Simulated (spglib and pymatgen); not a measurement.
Space group I-42m (No. 121); a = b = 5.3387 Å, c = 10.4674 Å, α = β = γ = 90.00°

```tsv
atom	site	symmetry	x	y	z
Fe	2a	-42m	0.0000	0.0000	0.0000
Cu	4d	-4..	0.0000	0.5000	0.2500
Ge	2b	-42m	0.0000	0.0000	0.5000
S	8i	..m	0.2502	0.2502	0.3740
```

Task: List all atoms of the conventional cell.

Result: 16 atoms, in fractional coordinates:

```tsv
atom	x	y	z
Fe	0.0000	0.0000	0.0000
Fe	0.5000	0.5000	0.5000
Cu	0.0000	0.5000	0.2500
Cu	0.0000	0.5000	0.7500
Cu	0.5000	0.0000	0.2500
Cu	0.5000	0.0000	0.7500
Ge	0.0000	0.0000	0.5000
Ge	0.5000	0.5000	0.0000
S	0.2498	0.2498	0.8740
S	0.2498	0.7502	0.1260
S	0.2502	0.2502	0.3740
S	0.2502	0.7498	0.6260
S	0.7498	0.2502	0.6260
S	0.7498	0.7498	0.3740
S	0.7502	0.2498	0.1260
S	0.7502	0.7502	0.8740
```

Structure: Materials Project mp-22053, relaxed with DFT. Analysis: spglib and pymatgen, 0.01 Å.
